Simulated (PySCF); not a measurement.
Gas-phase reaction: 2 Cl + C2H4 → C2H3Cl + HCl

Method: PySCF energies plus ideal-gas RRHO corrections (1 bar). † marks an energy on the PBE0/def2-TZVP geometry and frequencies; other levels use their own. MP2 freezes the core. 6-31G* has spherical d functions here. Open shells (unrestricted): Cl (multiplicity 2); the rest are closed-shell singlets. Spin-orbit splitting is ignored; it lowers the true energy and changes the entropy of Cl. B3LYP is the form with VWN-RPA correlation. MP2 isn't extrapolated to the basis-set limit.

| level | ΔH°(298 K), kJ |
|---|---|
| B3LYP/def2-TZVP† | … |
| HF/6-31G* | … |
| MP2/def2-SVP† | … |
| MP2/def2-TZVPP† | -382 |
| PBE/def2-SVP | -383 |
| PBE/def2-TZVP† | -390 |
| LDA/def2-TZVP† | -476 |

Task: What belongs in the gaps?

Result: 
- B3LYP/def2-TZVP†, ΔH°(298 K), kJ: -344
- HF/6-31G*, ΔH°(298 K), kJ: -178
- MP2/def2-SVP†, ΔH°(298 K), kJ: -334
